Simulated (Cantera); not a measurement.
Feed: 1 mol Si, 22 mol HBr, held at 1.00 bar.

Equilibrium computed with Cantera from the NASA thermochemical tables; the gas is ideal and each condensed phase is pure. Candidate condensed phases: Br₂, Si; 19 gas species. The tables' values for SiBr₃ are old estimates; treat these amounts as uncertain. Kinetics and transport are ignored.

### Question
At 1373 K, list the 4 most abundant gas species with their mole fractions, and the condensed phases.

### Answer
HBr 0.855, H₂ 0.0954, SiBr₄ 0.0467, Br 0.00157. Condensed: gas only.
